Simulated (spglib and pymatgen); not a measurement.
Simulated powder pattern, Cu Kα1, λ = 1.54056 Å (kinematic, ideal powder, no thermal factors, no anomalous dispersion; the 14 strongest lines at most, above 1 %, up to 2θ = 90°):

```tsv
2θ (°)	I/Imax (%)
14.94	26
18.16	57
25.57	100
25.59	61
26.01	74
26.89	87
36.81	49
41.97	28
45.09	32
45.91	31
47.23	42
49.80	20
50.55	32
63.94	22
```

Problem. Pick the candidate that matches the pattern.
A) CaZrTlF7, Cmcm (No. 63), a = 7.0075 Å, b = 11.3355 Å, c = 8.6510 Å, α = β = γ = 90.00°
B) RbCaHfF7, Cmcm (No. 63), a = 6.8587 Å, b = 11.0590 Å, c = 8.4997 Å, α = β = γ = 90.00°
C) HfTlCdF7, Cmcm (No. 63), a = 6.8103 Å, b = 11.0309 Å, c = 8.4709 Å, α = β = γ = 90.00°
D) CaHfTlF7, Cmcm (No. 63), a = 6.9573 Å, b = 11.3008 Å, c = 8.6044 Å, α = β = γ = 90.00°

Solution. D, CaHfTlF7, Cmcm (No. 63), a = 6.9573 Å, b = 11.3008 Å, c = 8.6044 Å, α = β = γ = 90.00°

Other candidates: CaZrTlF7, DFT-relaxed, Materials Project mp-1213957; HfTlCdF7, DFT-relaxed, Materials Project mp-1212147; RbCaHfF7, DFT-relaxed, Materials Project mp-1209253.

Coordinates from mp-1213969 of the Materials Project (computed, not measured). (spglib and pymatgen; tolerance 0.01 Å.)
